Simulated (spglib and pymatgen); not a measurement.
Yb$_{2}$Pb in Pnma

Space group Pnma (No. 62); a = 7.346 Å, b = 5.309 Å, c = 9.572 Å, α = β = γ = 90.00°

```json
[
 {"atom": "Yb", "site": "4c", "symmetry": ".m.", "x": "0.0146", "y": "0.7500", "z": "0.2895"},
 {"atom": "Yb", "site": "4c", "symmetry": ".m.", "x": "0.3089", "y": "0.2500", "z": "0.4233"},
 {"atom": "Pb", "site": "4c", "symmetry": ".m.", "x": "0.2611", "y": "0.2500", "z": "0.0952"}
]
```

The cell is strained by -2 % along [110]; perpendicular directions and fractional coordinates are kept.

**Question.** Give the symmetry of the changed crystal and its independent sites.

**Answer.** Monoclinic, point group 2/m (order 4, from 8), Pearson symbol mP12. Geometry alone; nothing is said of energy. Sites in one of the equivalent settings:

Space group P2₁/c (No. 14); a = 5.2726 Å, b = 9.5722 Å, c = 7.2500 Å, α = γ = 90.00°, β = 91.10°

```json
[
 {"atom": "Yb", "site": "4e", "symmetry": "1", "x": "0.2500", "y": "0.2105", "z": "0.4854"},
 {"atom": "Yb", "site": "4e", "symmetry": "1", "x": "0.7500", "y": "0.0767", "z": "0.1911"},
 {"atom": "Pb", "site": "4e", "symmetry": "1", "x": "0.7500", "y": "0.4048", "z": "0.2389"}
]
```

Structure: Materials Project mp-11544, relaxed with DFT. Analysis: spglib and pymatgen, 0.01 Å.
